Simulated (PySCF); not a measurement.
Gas-phase reaction: 2 K + H₂ = 2 KH

Method: PySCF energies plus ideal-gas RRHO corrections (1 bar). The comparison is the NASA 1993 polynomial table, which mixes measured and estimated data. † marks an energy on the PBE0/def2-TZVP geometry and frequencies; other levels use their own. Open shells (unrestricted): K (multiplicity 2); the rest are closed-shell singlets. The table's entry may be an old estimate for KH (not checked at source).

HF/def2-TZVP† gives ΔH°(298 K) = 174.7 kJ.

Task: What does PBE/def2-SVP give, and where does the table lie?

Result: PBE/def2-SVP: 89.0 kJ. Table: 68.0 kJ.
